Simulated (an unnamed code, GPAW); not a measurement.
**STM contrast on Ta2CCl2 MXene bilayer, AA**

What would a tunnelling microscope show on Ta2CCl2 MXene bilayer, AA?

Calculated with GPAW 26.7.0 and the unnamed code; unnamed-code plane waves; layer without images along its normal, relaxation of atoms and in-plane cell, with D3(BJ) dispersion; PAW set soft_1, in the first sound run; inputs show where later runs differ.

### 1. Set-up

The cell holds 10 atoms: 4 Cl, 4 Ta and 2 C. Its edges and angles: a = 3.226 Å, b = 3.226 Å, c = 29.158 Å, α = 90.0°, β = 90.0°, γ = 120.0°. Regions: layer 1: Ta2CCl2 MXene, 5 atoms (2 Cl, 2 Ta and 1 C); layer 2: Ta2CCl2 MXene, 5 atoms (2 Cl, 2 Ta and 1 C). Vacuum lies along c.

Structure file:

```cif
data_structure
_symmetry_space_group_name_H-M 'P 1'
_symmetry_Int_Tables_number 1
_cell_length_a 3.2261
_cell_length_b 3.2261
_cell_length_c 29.1583
_cell_angle_alpha 90.000
_cell_angle_beta 90.000
_cell_angle_gamma 120.000
_cell_volume 262.81
loop_
_atom_site_label
_atom_site_type_symbol
_atom_site_fract_x
_atom_site_fract_y
_atom_site_fract_z
_atom_site_occupancy
Cl1 Cl 0.33333 0.66667 0.24007 1
Ta2 Ta 0.66667 0.33333 0.29980 1
C3 C 0.00000 0.00000 0.34346 1
Ta4 Ta 0.33333 0.66667 0.38711 1
Cl5 Cl 0.66667 0.33333 0.44684 1
Cl6 Cl 0.33333 0.66667 0.55316 1
Ta7 Ta 0.66667 0.33333 0.61289 1
C8 C 0.00000 0.00000 0.65654 1
Ta9 Ta 0.33333 0.66667 0.70020 1
Cl10 Cl 0.66667 0.33333 0.75993 1
```

### 2. Relaxing the atoms

The atoms are relaxed first, since the surface dipole, and with it the work function, follows the positions of the outer layers.

Input file input.yaml:

```yaml
crystal:
  lattice:
    - [3.22608, 0.0, 0.0]
    - [-1.61304, 2.7938672346, 0.0]
    - [0.0, 0.0, 29.1582525155]
  atoms:
    - { symbol: Cl, position: [0.3333333333, 0.6666666667, 0.2400692564] }
    - { symbol: Ta, position: [0.6666666667, 0.3333333333, 0.2997997876] }
    - { symbol: C, position: [0.0, 0.0, 0.343455532] }
    - { symbol: Ta, position: [0.3333333333, 0.6666666667, 0.3871112763] }
    - { symbol: Cl, position: [0.6666666667, 0.3333333333, 0.4468418075] }
    - { symbol: Cl, position: [0.3333333333, 0.6666666667, 0.5531581925] }
    - { symbol: Ta, position: [0.6666666667, 0.3333333333, 0.6128887237] }
    - { symbol: C, position: [0.0, 0.0, 0.656544468] }
    - { symbol: Ta, position: [0.3333333333, 0.6666666667, 0.7002002124] }
    - { symbol: Cl, position: [0.6666666667, 0.3333333333, 0.7599307436] }
  periodic: [true, true, false]
kpoints:
  mp_grid: { grid: [12, 12, 1] }
hamiltonian:
  xc: pbe
  dispersion: d3bj
  pseudopotentials: { kind: paw, paw: { folder: soft_1 } }
scf:
  occupations: { method: fermi_dirac, width: 0.05 }
relax:
  f_tol: 0.01
  max_steps: 90
  cell: {}
```

The run is started by

```console
$ dft run input.yaml --threads 4 --pin off --max-ram 8192MiB --backend cpu --events-out ev --progress --plain --runs-dir out
```

Numbers of over 12 decimals in the logs are rounded to 6 here.

Log:

```text
Warning: crystal.periodic: the lattice vector that does not repeat stood 0.000° off the slab's normal, 29.158 Å along it as the deck builds it. The run solves the slab on a vector along the normal, 54.117 Å long, with every atom where it was (on the deck's vector they left 14.00 Å outside them, and the widest stretch free of ions among them is 3.10 Å). A fractional position that the run reports is one of the run's ce [...]
crystal.periodic: the lattice vector that does not repeat stood 0.000° off the slab's normal, 29.158 Å along it as the deck builds it. The run solves the slab on a vector along the normal, 54.117 Å long, with every atom where it was (on the deck's vector they left 14.00 Å outside them, and the widest stretch free of ions among them is 3.10 Å). A fractional position that the run reports is one of the run's cell, which [...]
Engine: dft, aarch64-unknown-linux-gnu
Pseudopotentials: kind: paw
Pseudopotential: Cl, paw, valence charge 7, recommended cutoff 420 eV (normal), soft_1/Cl.paw
Pseudopotential: Ta, paw, valence charge 13, recommended cutoff 420 eV (normal), soft_1/Ta.paw
Pseudopotential: C, paw, valence charge 4, recommended cutoff 420 eV (normal), soft_1/C.paw
Functional definition: PBE
  parameter kappa = 0.804
  parameter beta = 0.066725
  exchange = pbe_x(kappa = kappa, mu = beta*pi^2/3)
  correlation = pbe_c(beta = beta)
Crystal: 10 atoms, lattice volume = 487.765 Å³
Basis set: ecut = 420 eV, 9709 PW (Γ), exchange–correlation on 48×48×750 points (8 copies of the dense FFT grid, shifted against one another)
Bands: 54, of which v1, the nominal top of the filled ones, is band 44 counted from 1 (43 counted from 0)
Symmetry: 12 space group operations
Space group: P-3m1 (ITA 164), of the structure as read, at distance tolerance 7.9e-5 Å
k-points: 19 of 144
Non-local potential: Cl, projectors of the file, l = 0: 2, l = 1: 2, l = 2: 1
Non-local potential: Ta, projectors of the file, l = 0: 3, l = 1: 2, l = 2: 2, l = 3: 1
Non-local potential: C, projectors of the file, l = 0: 2, l = 1: 2, l = 2: 1
PAW form: soft (Blöchl's): semilocal exchange-correlation on the pseudo side does not see the compensation charge
PAW one-centre angular grid: Cl, 110 points (default); XC on 64 Gauss nodes
PAW one-centre angular grid: Ta, 590 points (default); XC on 64 Gauss nodes
PAW one-centre angular grid: C, 110 points (default); XC on 64 Gauss nodes
Initial density: superposition of atomic densities (neutral atoms: chi_scale 0, normalization atom)
Initial wavefunctions: pseudopotential atomic-orbital guess
Functional: x = pbe(κ = 0.804, μ = 0.219515), c = pbe(β = 0.066725)
SCF iter   1: F=—  HF=-44570.531755 eV  |F-HF|=—  |Δ(HF+E_count)|=         —  Δρ=5.04e-2  dr2=3.45e1  ethr=3.10e-3  ⟨swp⟩=14.1  Hψ=7105  notcnv=0  defer=1
preconditioner: auto → LDOS  [metal: Δε(μ)=0.022 eV  Ē_g=9.482 eV  σ=0.050 eV  W_gap=0.11  n_scr=34 (ndim 8)  ℏωp=12.6 eV  f_vac=0.658  D(μ)=5.77/eV (n_scr^D=24)  β→1.0]
SCF iter   2: F=—  HF=-44563.770391 eV  |F-HF|=—  |Δ(HF+E_count)|=    6.76e0  Δρ=1.40e-2  dr2=1.18e0  ethr=3.10e-3  ⟨swp⟩=5.2  Hψ=2928  notcnv=0  defer=24
SCF iter   3: F=—  HF=-44563.645014 eV  |F-HF|=—  |Δ(HF+E_count)|=   1.25e-1  Δρ=8.05e-3  dr2=5.06e-1  ethr=1.35e-3  ⟨swp⟩=5.3  Hψ=3336  notcnv=0  defer=24
SCF iter   4: F=—  HF=-44563.500462 eV  |F-HF|=—  |Δ(HF+E_count)|=   1.45e-1  Δρ=1.41e-3  dr2=1.10e-2  ethr=5.75e-4  ⟨swp⟩=4.3  Hψ=2311  notcnv=0  defer=22
SCF iter   5: F=—  HF=-44563.506034 eV  |F-HF|=—  |Δ(HF+E_count)|=   5.57e-3  Δρ=8.19e-4  dr2=3.15e-3  ethr=1.25e-5  ⟨swp⟩=3.2  Hψ=2512  notcnv=0  defer=22
SCF iter   6: F=—  HF=-44563.505125 eV  |F-HF|=—  |Δ(HF+E_count)|=   9.10e-4  Δρ=2.21e-4  dr2=2.68e-4  ethr=3.58e-6  ⟨swp⟩=2.8  Hψ=1985  notcnv=0  defer=22
SCF iter   7: F=—  HF=-44563.505159 eV  |F-HF|=—  |Δ(HF+E_count)|=   3.41e-5  Δρ=9.12e-5  dr2=4.94e-5  ethr=3.05e-7  ⟨swp⟩=4.1  Hψ=2650  notcnv=0  defer=22
SCF iter   8: F=—  HF=-44563.504760 eV  |F-HF|=—  |Δ(HF+E_count)|=   3.99e-4  Δρ=3.76e-5  dr2=5.53e-6  ethr=5.62e-8  ⟨swp⟩=3.4  Hψ=2115  notcnv=0  defer=22
SCF iter   9: F=—  HF=-44563.504761 eV  |F-HF|=—  |Δ(HF+E_count)|=   1.04e-6  Δρ=7.16e-6  dr2=2.34e-7  ethr=6.29e-9  ⟨swp⟩=3.0  Hψ=2236  notcnv=0  defer=22
SCF iter  10: F=-44563.504761 eV  HF=-44563.504761 eV  |F-HF|=6.29e-8  |Δ(HF+E_count)|=   1.30e-7  Δρ=1.85e-6  dr2=1.39e-8  ethr=1.14e-10  ⟨swp⟩=8.5  Hψ=5640  notcnv=0
SCF 1 converged in 10 iterations: F = -44563.504761 eV  dr2 = 1.39e-8
  greatest PAW one-centre occupation: 0.999 electrons in one spin orbital (limit 2), on the Ta atom at site 8 (counted from 0), in its partial waves of l = 0
relax step   1: F+E_penalty+E_count = -44563.50476094 eV  Δ(F+E_penalty+E_count) = +0.000e0 eV  max|allowed force component| = 3.974e0 eV/Å  Δτ_max = 0.0000 Å  P = -7.239 N/m  Ω = 487.765 Å³  fix = [c, alpha, beta]  reactions: c -0.000 N/m  (10 SCF iters, dr2 threshold 1.00e-7 eV, accepted)
Crystal: 10 atoms, lattice volume = 485.400 Å³
Basis set: ecut = 420 eV, 9661 PW (Γ), exchange–correlation on 48×48×750 points (8 copies of the dense FFT grid, shifted against one another)
Initial density: handed on by an earlier stage of this run
Initial wavefunctions: those handed on with the density
iter 1 solved again at ethr=9.17e-4 eV; its pass at ethr=3.10e-3 eV (dr2=8.07e-1 eV) is discarded
SCF iter   1: F=—  HF=-44565.221533 eV  |F-HF|=—  |Δ(HF+E_count)|=         —  Δρ=1.24e-2  dr2=8.09e-1  ethr=9.17e-4  ⟨swp⟩=2.2  Hψ=7840  notcnv=0
preconditioner: auto → LDOS  [metal: Δε(μ)=0.028 eV  Ē_g=9.442 eV  σ=0.050 eV  W_gap=0.14  n_scr=34 (ndim 8)  ℏωp=12.6 eV  f_vac=0.661  D(μ)=1.96/eV (n_scr^D=14)  β→1.0]
SCF iter   2: F=—  HF=-44565.342216 eV  |F-HF|=—  |Δ(HF+E_count)|=   1.21e-1  Δρ=1.19e-2  dr2=1.21e0  ethr=9.17e-4  ⟨swp⟩=5.3  Hψ=2770  notcnv=0
SCF iter   3: F=—  HF=-44565.015001 eV  |F-HF|=—  |Δ(HF+E_count)|=   3.27e-1  Δρ=1.40e-3  dr2=6.17e-3  ethr=9.17e-4  ⟨swp⟩=3.6  Hψ=2384  notcnv=0  defer=38
SCF iter   4: F=—  HF=-44565.021189 eV  |F-HF|=—  |Δ(HF+E_count)|=   6.19e-3  Δρ=7.18e-4  dr2=3.95e-3  ethr=7.01e-6  ⟨swp⟩=4.2  Hψ=2785  notcnv=0  defer=38
SCF iter   5: F=—  HF=-44565.020116 eV  |F-HF|=—  |Δ(HF+E_count)|=   1.07e-3  Δρ=2.57e-4  dr2=1.69e-4  ethr=4.49e-6  ⟨swp⟩=3.4  Hψ=2069  notcnv=0  defer=38
SCF iter   6: F=—  HF=-44565.019892 eV  |F-HF|=—  |Δ(HF+E_count)|=   2.24e-4  Δρ=1.22e-4  dr2=8.05e-5  ethr=1.92e-7  ⟨swp⟩=3.4  Hψ=2438  notcnv=0  defer=38
SCF iter   7: F=—  HF=-44565.019866 eV  |F-HF|=—  |Δ(HF+E_count)|=   2.66e-5  Δρ=3.98e-5  dr2=8.10e-6  ethr=9.15e-8  ⟨swp⟩=2.8  Hψ=2028  notcnv=0  defer=38
[...]
SCF iter   2: F=—  HF=-44565.260907 eV  |F-HF|=—  |Δ(HF+E_count)|=   4.36e-2  Δρ=4.53e-3  dr2=4.31e-1  ethr=1.04e-3  ⟨swp⟩=4.1  Hψ=1959  notcnv=0
SCF iter   3: F=—  HF=-44565.217317 eV  |F-HF|=—  |Δ(HF+E_count)|=   4.36e-2  Δρ=1.13e-3  dr2=1.29e-2  ethr=4.89e-4  ⟨swp⟩=3.5  Hψ=2195  notcnv=0  defer=4
SCF iter   4: F=—  HF=-44565.215485 eV  |F-HF|=—  |Δ(HF+E_count)|=   1.83e-3  Δρ=2.80e-4  dr2=1.05e-3  ethr=1.47e-5  ⟨swp⟩=3.2  Hψ=2224  notcnv=0  defer=8
SCF iter   5: F=—  HF=-44565.215446 eV  |F-HF|=—  |Δ(HF+E_count)|=   3.89e-5  Δρ=6.27e-5  dr2=1.56e-5  ethr=1.20e-6  ⟨swp⟩=3.4  Hψ=2201  notcnv=0  defer=8
SCF iter   6: F=—  HF=-44565.215141 eV  |F-HF|=—  |Δ(HF+E_count)|=   3.04e-4  Δρ=2.53e-5  dr2=1.72e-6  ethr=1.78e-8  ⟨swp⟩=3.7  Hψ=2463  notcnv=0  defer=8
SCF iter   7: F=-44565.215145 eV  HF=-44565.215144 eV  |F-HF|=1.01e-7  |Δ(HF+E_count)|=   2.98e-6  Δρ=6.70e-6  dr2=2.28e-7  ethr=1.14e-9  ⟨swp⟩=7.1  Hψ=5155  notcnv=0
SCF 3 converged in 7 iterations: F = -44565.215145 eV  dr2 = 2.28e-7
relax step   3: F+E_penalty+E_count = -44565.21514455 eV  Δ(F+E_penalty+E_count) = -1.953e-1 eV  max|allowed force component| = 1.230e-1 eV/Å  Δτ_max = 0.1934 Å  P = -1.642 N/m  Ω = 511.381 Å³  energy of the carried Pulay correction = -2.877e-3 eV  fix = [c, alpha, beta]  reactions: c -0.000 N/m  (7 SCF iters, dr2 threshold 1.00e-6 eV, accepted)
[...]
relax step   4: F+E_penalty+E_count = -44565.23202734 eV  Δ(F+E_penalty+E_count) = -1.688e-2 eV  max|allowed force component| = 2.298e-1 eV/Å  Δτ_max = 0.1570 Å  P = -0.988 N/m  Ω = 505.616 Å³  energy of the carried Pulay correction = -2.187e-3 eV  fix = [c, alpha, beta]  reactions: c -0.000 N/m  (8 SCF iters, dr2 threshold 1.00e-6 eV, accepted)
[...]
relax step   5: F+E_penalty+E_count = -44565.23628651 eV  Δ(F+E_penalty+E_count) = -4.259e-3 eV  max|allowed force component| = 4.776e-2 eV/Å  Δτ_max = 0.0393 Å  P = -0.063 N/m  Ω = 506.014 Å³  energy of the carried Pulay correction = -2.235e-3 eV  fix = [c, alpha, beta]  reactions: c -0.000 N/m  (7 SCF iters, dr2 threshold 1.00e-6 eV, accepted)
[...]
relax step   6: F+E_penalty+E_count = -44565.23651513 eV  Δ(F+E_penalty+E_count) = -2.286e-4 eV  max|allowed force component| = 1.179e-2 eV/Å  Δτ_max = 0.0117 Å  P = -0.034 N/m  Ω = 505.815 Å³  energy of the carried Pulay correction = -2.212e-3 eV  fix = [c, alpha, beta]  reactions: c -0.000 N/m  (6 SCF iters, dr2 threshold 1.43e-7 eV, accepted)
[...]
relax step   7: F+E_penalty+E_count = -44565.23653103 eV  Δ(F+E_penalty+E_count) = -1.590e-5 eV  max|allowed force component| = 4.366e-3 eV/Å  Δτ_max = 0.0007 Å  P = -0.010 N/m  Ω = 505.749 Å³  energy of the carried Pulay correction = -2.204e-3 eV  fix = [c, alpha, beta]  reactions: c -0.000 N/m  (6 SCF iters, dr2 threshold 8.68e-9 eV, accepted)
Initial wavefunctions: pseudopotential atomic-orbital guess (no wavefunctions were taken with the density)
iter 1 solved again at ethr=5.62e-7 eV; its pass at ethr=3.10e-3 eV (dr2=4.95e-4 eV) is discarded
SCF iter   1: F=—  HF=-44565.238926 eV  |F-HF|=—  |Δ(HF+E_count)|=         —  Δρ=6.62e-5  dr2=1.94e-6  ethr=5.62e-7  ⟨swp⟩=6.5  Hψ=12180  notcnv=0
preconditioner: auto → LDOS  [metal: Δε(μ)=0.012 eV  Ē_g=9.402 eV  σ=0.050 eV  W_gap=0.06  n_scr=34 (ndim 8)  ℏωp=12.4 eV  f_vac=0.672  D(μ)=2.19/eV (n_scr^D=14)  β→1.0]
SCF iter   2: F=—  HF=-44565.239276 eV  |F-HF|=—  |Δ(HF+E_count)|=   3.49e-4  Δρ=1.27e-5  dr2=1.01e-6  ethr=2.21e-9  ⟨swp⟩=4.5  Hψ=3162  notcnv=0
SCF iter   3: F=—  HF=-44565.239270 eV  |F-HF|=—  |Δ(HF+E_count)|=   5.49e-6  Δρ=6.55e-6  dr2=3.18e-7  ethr=1.15e-9  ⟨swp⟩=3.7  Hψ=2258  notcnv=0
SCF iter   4: F=—  HF=-44565.239275 eV  |F-HF|=—  |Δ(HF+E_count)|=   4.45e-6  Δρ=1.85e-6  dr2=2.34e-8  ethr=3.61e-10  ⟨swp⟩=2.7  Hψ=1769  notcnv=0
SCF iter   5: F=—  HF=-44565.239275 eV  |F-HF|=—  |Δ(HF+E_count)|=   7.11e-7  Δρ=4.53e-7  dr2=1.43e-9  ethr=2.66e-11  ⟨swp⟩=3.5  Hψ=2330  notcnv=0
SCF iter   6: F=—  HF=-44565.239276 eV  |F-HF|=—  |Δ(HF+E_count)|=   9.82e-8  Δρ=6.75e-8  dr2=3.28e-11  ethr=1.63e-12  ⟨swp⟩=3.3  Hψ=2259  notcnv=0
SCF iter   7: F=-44565.239276 eV  HF=-44565.239276 eV  |F-HF|=2.55e-9  |Δ(HF+E_count)|=  4.87e-10  Δρ=2.40e-8  dr2=1.81e-12  ethr=1.00e-12  ⟨swp⟩=11.2  Hψ=7665  notcnv=0
SCF 8 converged in 7 iterations: F = -44565.239276 eV  dr2 = 1.81e-12
relax step   8: F+E_penalty+E_count = -44565.23927551 eV  Δ(F+E_penalty+E_count) = -2.744e-3 eV  max|allowed force component| = 4.493e-3 eV/Å  Δτ_max = 0.0000 Å  P = +0.033 N/m  Ω = 505.749 Å³  fix = [c, alpha, beta]  reactions: c +0.000 N/m  stress off target by 3.29e-2 N/m on what of the cell is left free  SCF on the basis re-selected at this cell (its energy is not comparable with the rows above)  (7 SCF iters)
basis re-selected at this cell: Δ(F+E_penalty+E_count) = -2.744e-3 eV, ΔP = +0.043 N/m vs the last step (what re-selecting the basis moved, of the pressure what is left beyond the Pulay correction that the steps carried, after the strain that the cell walked since its last selection, with what the two solves' SCF thresholds leave and, on support functions, any second-order correction that the steps lacked; it is no m [...]
SCF converged after 7 iterations
Free energy (F): -44565.239276 eV
Harris-Foulkes:  -44565.239276 eV  (|F-HF|=2.55e-9)
Internal energy: -44565.221661 eV  (E = F + TS)
E sigma→0 (E₀):  -44565.230468 eV
Entropy (-TS):   -0.017614 eV (-1.761 meV/atom)
Fermi energy:    -3.606363 eV
--- Per-component energies (eV) ---
  E_band       = -2149.577049
  E_kinetic    = 2369.458536
  E_local      = -607679.649704  (includes V_loc(G=0)·N_el)
  E_nonlocal   = 128.195423
  E_hartree    = 302497.921276
  E_xc         = -1814.226185
  E_vxc        = -1523.995671  (∫ρ·V_xc dr)
  E_paw        = -36055.521630  (= ΣΔE_a)
  E_vpaw       = -439.428727  (= ΣTr[D̂ρ^β])
  E_aug_tail   = 0.000835  (compensation charges beyond the density's cutoff)
  E_ewald      = 295991.991071
  E_disp       = -3.391284  (pairwise vdW)
  E_smearing   = -0.017614  (= −TS)
  E_closure    = 0.000000  (closes the sum)
  Σ components = -44565.239276   (vs F -44565.239276, Δ=0.00e0)
--- Forces (eV/Å), atoms counted from 1 ---
  atom   1  Cl     0.00000000     0.00000000    -0.00008074
  atom   2  Ta    -0.00000000    -0.00000000     0.00449273
  atom   3  C      0.00000000     0.00000000    -0.00325630
  atom   4  Ta     0.00000000     0.00000000    -0.00059724
  atom   5  Cl    -0.00000000    -0.00000000    -0.00005552
  atom   6  Cl     0.00000000     0.00000000     0.00005552
  atom   7  Ta    -0.00000000    -0.00000000     0.00059724
  atom   8  C     -0.00000000    -0.00000000     0.00325630
  atom   9  Ta     0.00000000     0.00000000    -0.00449273
  atom  10  Cl    -0.00000000    -0.00000000     0.00008074
  max |Σ_I F_I| component: 1.04e-17 eV/Å
--- 2D stress c σ (N/m, compression-positive) ---
        0.032852       0.000000      -0.000000
        0.000000       0.032852       0.000000
       -0.000000       0.000000       0.000000
  P = ½ c Tr σ = 0.0329 N/m
--- Relaxed structure (7 steps of the walk, 7 accepted, 1 SCFs on fresh bases) ---
  F+E_penalty+E_count = -44565.23927551 eV   max|allowed force component| = 4.493e-3 eV/Å   (the final SCF, on the basis selected at the relaxed cell)
  cell:  # Å, volume = 505.7495 Å³
    - [3.285016, 0.0, 0]
    - [-1.642508, 2.844908, 0]
    - [0, 0, 54.116505]
  atoms:
    - { symbol: Cl, position: [0.333333, 0.666667, 0.135066] }
    - { symbol: Ta, position: [0.666667, 0.333333, 0.168565] }
    - { symbol: C, position: [7.163150639553114e-18, 0, 0.188387] }
    - { symbol: Ta, position: [0.333333, 0.666667, 0.208237] }
    - { symbol: Cl, position: [0.666667, 0.333333, 0.241590] }
    - { symbol: Cl, position: [0.333333, 0.666667, 0.297215] }
    - { symbol: Ta, position: [0.666667, 0.333333, 0.330568] }
    - { symbol: C, position: [-7.163150639553259e-18, 0, 0.350419] }
    - { symbol: Ta, position: [0.333333, 0.666667, 0.370240] }
    - { symbol: Cl, position: [0.666667, 0.333333, 0.403739] }
```

The job ended after 85 s (4 threads of Arm Neoverse V1, shared host; peak memory 1.2 GiB).

The steps of the relaxation:

| step | energy less that of the first step (eV) | largest force component (eV/Å) | volume (Å³) |
| --- | --- | --- | --- |
| 1 | 0.0000 | 3.9745 | 487.76 |
| 2 | -1.5151 | 1.1962 | 485.40 |
| 3 | -1.7104 | 0.1230 | 511.38 |
| 4 | -1.7273 | 0.2298 | 505.62 |
| 5 | -1.7315 | 0.0478 | 506.01 |
| 6 | -1.7318 | 0.0118 | 505.82 |
| 7 | -1.7318 | 0.0044 | 505.75 |
| 8* | -1.7345 | 0.0045 | 505.75 |

Relaxation steps marked * repeat the geometry before them on a plane-wave basis chosen anew for their cell, so energy and pressure can jump there.

The run keeps the 12 symmetry operations that it works with, so distortions that break them were not tested.

| cell as run | before | after | change |
| --- | --- | --- | --- |
| a (Å) | 3.226 | 3.285 | +1.8 % |
| b (Å) | 3.226 | 3.285 | +1.8 % |

The atoms that moved most (Å, along periodic axes as changes of fractional coordinates times the final cell, across vacuum about the mean position):

| atom | dx | dy | dz | length |
| --- | --- | --- | --- | --- |
| Ta2 | 0.000 | 0.000 | 0.381 | 0.381 |
| Ta9 | 0.000 | 0.000 | -0.381 | 0.381 |
| Cl1 | 0.000 | 0.000 | 0.309 | 0.309 |
| Cl10 | 0.000 | 0.000 | -0.309 | 0.309 |
| C8 | 0.000 | 0.000 | -0.180 | 0.180 |
| C3 | 0.000 | 0.000 | 0.180 | 0.180 |
| Cl5 | 0.000 | 0.000 | 0.045 | 0.045 |
| Cl6 | 0.000 | 0.000 | -0.045 | 0.045 |

Numbers from this step:

| Property | Result |
| --- | --- |
| free energy | -44565.2393 eV |
| smearing term TS | 0.01761 eV |
| symmetry operations | 12 |

The relaxation lowered the energy of the cell by 1.73 eV.

(Continued in part 2 of 3.)

[Logs are printed without paths, hosts, clocks, repeated set-up lines and the standing remarks that a program may print on its own settings, such as how far it seeks lower states.]

[Hosts, paths, dates, database ids (printed as entryN), source tags and the programs' standing remarks are cut or masked in the printed files.]
